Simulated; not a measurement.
Related cells compared by their work function (top / bottom face where they differ).

Cell A: a slab of LaReN2 (P4/mmm) cut along (001), 17 atoms, square cell of 3.97 Å (15.8 Å²), symmetry P4/mmm, 14.3 Å thick under 16 Å of vacuum, in-plane vectors held at the crystal's; planes from bottom to top: La | ReN2 | La | ReN2 | La | ReN2 | La | ReN2 | La; all atoms within 0.5 Å of the crystal's sites, so no reconstruction; the host is a structure built by hand that this text hasn't matched to a measured one; partly filled levels (a metallic host or states in the gap) with PBE; spin state with PBE: no moments, k-point mesh 7×7×1.
```xyz
17
Lattice="3.9714 0.0000 0.0000 0.0000 3.9714 0.0000 0.0000 0.0000 30.5327" Properties=species:S:1:pos:R:3 pbc="T T T"
La     1.9857     1.9857     8.1130
La     1.9857     1.9857    11.6313
Re     0.0000     0.0000     9.6362
N      1.9857     0.0000     9.6653
N      0.0000     1.9857     9.6653
La     1.9857     1.9857    15.2663
Re     0.0000     0.0000    13.4158
N      1.9857     0.0000    13.4155
N      0.0000     1.9857    13.4155
La     1.9857     1.9857    18.9013
Re     0.0000     0.0000    17.1169
N      1.9857     0.0000    17.1172
N      0.0000     1.9857    17.1172
La     1.9857     1.9857    22.4196
Re     0.0000     0.0000    20.8964
N      1.9857     0.0000    20.8673
N      0.0000     1.9857    20.8673
```

Cell B: a slab of LaReN2 (P4/mmm) cut along (001), 19 atoms, square cell of 3.97 Å (15.8 Å²), symmetry P4/mmm, 14.0 Å thick under 17 Å of vacuum, in-plane vectors held at the crystal's; planes from bottom to top: ReN2 | La | ReN2 | La | ReN2 | La | ReN2 | La | ReN2; all atoms within 0.5 Å of the crystal's sites, so no reconstruction; the host is a structure built by hand that this text hasn't matched to a measured one; partly filled levels (a metallic host or states in the gap) with PBE; spin state with PBE: no moments, k-point mesh 7×7×1.
```xyz
19
Lattice="3.9714 0.0000 0.0000 0.0000 3.9714 0.0000 0.0000 0.0000 30.5327" Properties=species:S:1:pos:R:3 pbc="T T T"
La     1.9857     1.9857     9.7971
Re     0.0000     0.0000     8.3245
N      1.9857     0.0000     8.2673
N      0.0000     1.9857     8.2673
La     1.9857     1.9857    13.4534
Re     0.0000     0.0000    11.6726
N      1.9857     0.0000    11.7040
N      0.0000     1.9857    11.7040
La     1.9857     1.9857    17.0793
Re     0.0000     0.0000    15.2663
N      1.9857     0.0000    15.2663
N      0.0000     1.9857    15.2663
La     1.9857     1.9857    20.7356
Re     0.0000     0.0000    18.8601
N      1.9857     0.0000    18.8286
N      0.0000     1.9857    18.8286
Re     0.0000     0.0000    22.2082
N      1.9857     0.0000    22.2654
N      0.0000     1.9857    22.2654
```

Plane-wave PAW calculations with the program, its default PAW set, cutoff 420 eV. The structures are at rest with PBE, within the held lattices. Neutral cells; Fermi-Dirac smearing of at most 0.05 eV in the solids, energies taken to zero width. The structures are the rest points that the relaxations reached, not proven lowest. Spin-orbit coupling is left out. No Hubbard U is applied. No correction for cell size. A dispersion term ran beside these levels; it doesn't touch the electrons. Vacuum level less Fermi level; the slabs are metallic.

Problem. What does PBE give for the work function (top / bottom face where they differ) of each cell (eV)?

Solution. 
```tsv
system	PBE
A	2.94
B	5.23
```

With PBE the top face's value of B exceeds that of A by 2.29 eV.
